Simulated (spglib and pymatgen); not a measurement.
Dy3(SiNi3)2 in Im-3m

Space group Im-3m (No. 229); a = 8.700 Å, b = 8.700 Å, c = 8.700 Å, α = 90.00°, β = 90.00°, γ = 90.00°

```
atom  site  symmetry       x       y       z
----  ----  --------  ------  ------  ------
Dy     12e      4m.m  0.0000  0.0000  0.2871
Si      8c      .-3m  0.2500  0.2500  0.2500
Ni     24h      m.m2  0.0000  0.3305  0.3305
```

**Question.** What layers does a cut along (110) meet, and what is the surface unit cell?

**Answer.** Surface mesh 7.535 Å × 7.535 Å, angle 109.5°, area 53.52 Å². The stacking repeats (up to a lateral shift) every 6.152 Å. Layers (atoms within 0.1 Å grouped), per mesh:

```json
[
 {"layer": "1", "height (Å)": "0.00", "atoms": "Dy2 Ni2 Si2", "gap to next (Å)": "1.77"},
 {"layer": "2", "height (Å)": "1.77", "atoms": "Dy2", "gap to next (Å)": "0.28"},
 {"layer": "3", "height (Å)": "2.04", "atoms": "Ni5", "gap to next (Å)": "1.03"},
 {"layer": "4", "height (Å)": "3.08", "atoms": "Si2", "gap to next (Å)": "1.03"},
 {"layer": "5", "height (Å)": "4.11", "atoms": "Ni5", "gap to next (Å)": "0.28"},
 {"layer": "6", "height (Å)": "4.39", "atoms": "Dy2", "gap to next (Å)": "1.77"}
]
```

Coordinates from mp-1191905 of the Materials Project (computed, not measured). Analysis: spglib and pymatgen, 0.01 Å.
